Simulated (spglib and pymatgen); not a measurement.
# Zr2Cr3Fe structure problem

The cell below is in an arbitrary setting: basis, origin, orientation and order of atoms are not standard.

```yaml
crystal:
  lattice:
    - [-4.68878, -7.90078, 2.68550]
    - [3.71411, -7.38937, 4.81888]
    - [-0.15350, 8.03265, -1.32098]
  atoms:
    - { symbol: Cr, position: [0.77883, 0.60720, 0.20121] }
    - { symbol: Cr, position: [0.77884, 0.11271, 0.70673] }
    - { symbol: Cr, position: [0.94652, 0.94503, 0.45379] }
    - { symbol: Cr, position: [0.28435, 0.11272, 0.21225] }
    - { symbol: Cr, position: [0.94652, 0.94503, 0.95967] }
    - { symbol: Cr, position: [0.11706, 0.77449, 0.20673] }
    - { symbol: Fe, position: [0.11401, 0.28204, 0.71123] }
    - { symbol: Fe, position: [0.60951, 0.77754, 0.70223] }
    - { symbol: Zr, position: [0.27992, 0.61163, 0.51497] }
    - { symbol: Zr, position: [0.61267, 0.27888, 0.02049] }
    - { symbol: Zr, position: [0.61267, 0.27888, 0.39297] }
    - { symbol: Zr, position: [0.27992, 0.61163, 0.89849] }
```

Question: What is the symmetry of this crystal? Give space group, standard cell and sites.

Answer: Orthorhombic, point group mm2, Pearson symbol oS24; the primitive cell holds 12 atoms. Sites, in one of the equivalent choices of origin:

Space group Amm2 (No. 38); a = 8.142 Å, b = 5.088 Å, c = 8.685 Å, α = β = γ = 90.00°

```json
[
 {"atom": "Zr", "site": "4c", "symmetry": ".m.", "x": "0.3138", "y": "0.0000", "z": "0.6659"},
 {"atom": "Zr", "site": "4c", "symmetry": ".m.", "x": "0.1918", "y": "0.0000", "z": "0.3332"},
 {"atom": "Cr", "site": "2b", "symmetry": "mm2", "x": "0.5000", "y": "0.5000", "z": "0.6703"},
 {"atom": "Cr", "site": "4d", "symmetry": "m..", "x": "0.0000", "y": "0.2528", "z": "0.0849"},
 {"atom": "Cr", "site": "2a", "symmetry": "mm2", "x": "0.0000", "y": "0.0000", "z": "0.8321"},
 {"atom": "Cr", "site": "4c", "symmetry": ".m.", "x": "0.2529", "y": "0.0000", "z": "0.9998"},
 {"atom": "Fe", "site": "4e", "symmetry": "m..", "x": "0.5000", "y": "0.2478", "z": "0.4150"}
]
```

Structure: Materials Project mp-1215757, relaxed with DFT. (spglib and pymatgen; tolerance 0.01 Å.)
